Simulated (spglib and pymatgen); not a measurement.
Space group P2₁/c (No. 14); a = 7.668 Å, b = 6.275 Å, c = 9.682 Å, α = γ = 90.00°, β = 108.44°

```tsv
atom	site	symmetry	x	y	z
Rb	4e	1	0.2631	0.2572	0.2811
H	4e	1	0.6358	0.2636	0.1633
H	2a	-1	0.0000	0.0000	0.0000
H	2c	-1	0.0000	0.0000	0.5000
P	4e	1	0.2418	0.7542	0.0194
O	4e	1	0.5986	0.2406	0.0526
O	4e	1	0.6683	0.3094	0.3213
O	4e	1	0.9034	0.0779	0.0635
O	4e	1	0.8453	0.4731	0.0054
```

Q: Generate every atomic position in the conventional cell.

A: 32 atoms, in fractional coordinates:

```json
[
 {"atom": "Rb", "x": "0.2631", "y": "0.2428", "z": "0.7811"},
 {"atom": "Rb", "x": "0.2631", "y": "0.2572", "z": "0.2811"},
 {"atom": "Rb", "x": "0.7369", "y": "0.7428", "z": "0.7189"},
 {"atom": "Rb", "x": "0.7369", "y": "0.7572", "z": "0.2189"},
 {"atom": "H", "x": "0.3642", "y": "0.7364", "z": "0.8367"},
 {"atom": "H", "x": "0.3642", "y": "0.7636", "z": "0.3367"},
 {"atom": "H", "x": "0.6358", "y": "0.2364", "z": "0.6633"},
 {"atom": "H", "x": "0.6358", "y": "0.2636", "z": "0.1633"},
 {"atom": "H", "x": "0.0000", "y": "0.0000", "z": "0.0000"},
 {"atom": "H", "x": "0.0000", "y": "0.5000", "z": "0.5000"},
 {"atom": "H", "x": "0.0000", "y": "0.0000", "z": "0.5000"},
 {"atom": "H", "x": "0.0000", "y": "0.5000", "z": "0.0000"},
 {"atom": "P", "x": "0.2418", "y": "0.7458", "z": "0.5194"},
 {"atom": "P", "x": "0.2418", "y": "0.7542", "z": "0.0194"},
 {"atom": "P", "x": "0.7582", "y": "0.2458", "z": "0.9806"},
 {"atom": "P", "x": "0.7582", "y": "0.2542", "z": "0.4806"},
 {"atom": "O", "x": "0.4014", "y": "0.7406", "z": "0.4474"},
 {"atom": "O", "x": "0.4014", "y": "0.7594", "z": "0.9474"},
 {"atom": "O", "x": "0.5986", "y": "0.2406", "z": "0.0526"},
 {"atom": "O", "x": "0.5986", "y": "0.2594", "z": "0.5526"},
 {"atom": "O", "x": "0.3317", "y": "0.6906", "z": "0.6787"},
 {"atom": "O", "x": "0.3317", "y": "0.8094", "z": "0.1787"},
 {"atom": "O", "x": "0.6683", "y": "0.1906", "z": "0.8213"},
 {"atom": "O", "x": "0.6683", "y": "0.3094", "z": "0.3213"},
 {"atom": "O", "x": "0.0966", "y": "0.5779", "z": "0.4365"},
 {"atom": "O", "x": "0.0966", "y": "0.9221", "z": "0.9365"},
 {"atom": "O", "x": "0.9034", "y": "0.0779", "z": "0.0635"},
 {"atom": "O", "x": "0.9034", "y": "0.4221", "z": "0.5635"},
 {"atom": "O", "x": "0.1547", "y": "0.5269", "z": "0.9946"},
 {"atom": "O", "x": "0.1547", "y": "0.9731", "z": "0.4946"},
 {"atom": "O", "x": "0.8453", "y": "0.0269", "z": "0.5054"},
 {"atom": "O", "x": "0.8453", "y": "0.4731", "z": "0.0054"}
]
```

Structure: Materials Project mp-703528, relaxed with DFT. Worked out with spglib and pymatgen to 0.01 Å.
